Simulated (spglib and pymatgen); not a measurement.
# Ce2MgCu2 structure problem

Data:

```yaml
crystal:
  lattice:
    - [7.72835, 0.00000, 0.00000]
    - [0.00000, 7.72835, 0.00000]
    - [0.00000, 0.00000, 3.75176]
  atoms:
    - { symbol: Ce, position: [0.32624, 0.82624, 0.50000] }
    - { symbol: Ce, position: [0.67376, 0.17376, 0.50000] }
    - { symbol: Ce, position: [0.17376, 0.32624, 0.50000] }
    - { symbol: Ce, position: [0.82624, 0.67376, 0.50000] }
    - { symbol: Mg, position: [0.50000, 0.50000, 0.00000] }
    - { symbol: Mg, position: [0.00000, 0.00000, 0.00000] }
    - { symbol: Cu, position: [0.12135, 0.62135, 0.00000] }
    - { symbol: Cu, position: [0.87865, 0.37865, 0.00000] }
    - { symbol: Cu, position: [0.37865, 0.12135, 0.00000] }
    - { symbol: Cu, position: [0.62135, 0.87865, 0.00000] }
```

**Question.** Reduce this cell to its standard setting and name the space group.

**Answer.** Tetragonal, point group 4/mmm, Pearson symbol tP10; the primitive cell holds 10 atoms. Sites, in one of the equivalent choices of origin:

Space group P4/mbm (No. 127); a = b = 7.7283 Å, c = 3.7518 Å, α = β = γ = 90.00°

```
atom  site  symmetry       x       y       z
----  ----  --------  ------  ------  ------
Ce      4h      m.2m  0.1738  0.3262  0.5000
Mg      2a     4/m..  0.0000  0.0000  0.0000
Cu      4g      m.2m  0.3787  0.1213  0.0000
```

Structure: Materials Project mp-22810, relaxed with DFT. (spglib and pymatgen; tolerance 0.01 Å.)
